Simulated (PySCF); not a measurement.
Worked example: oscillator strength and radiative lifetime

CH6O2Si, SMILES CO[SiH2]O.

Geometry optimised at B3LYP-D3(BJ)/def2-SVP. Other conformers were not sampled.

TDA-M06-2X/def2-SVPD in PySCF 2.14.0 puts the first singlet state with f over 0.02 at 8.35 eV (vertical), with the transition dipole (-0.238, -0.146, -0.211) in atomic units.

Find the oscillator strength, the wavelength and the radiative lifetime that this transition would have in vacuum if emission retraced absorption.


|μ|² = 0.1225 au, so |μ| = 0.89 D. ΔE = 8.35/27.211 = 0.3069 hartree. f = (2/3) ΔE |μ|² = 0.025 (the program prints 0.025).
λ = 1239.84/8.35 = 148 nm; ν = 67347 cm⁻¹.
Einstein's coefficient A = 0.6670 ν² f s⁻¹ (ν in cm⁻¹) = 7.6e7 s⁻¹, so τ = 1/A = 13 ns. This state is S3; the lower singlets have f = 0.005, 0.011. The figure is the radiative limit of this one transition; relaxation, internal conversion, crossing to triplets and a medium change what is measured.
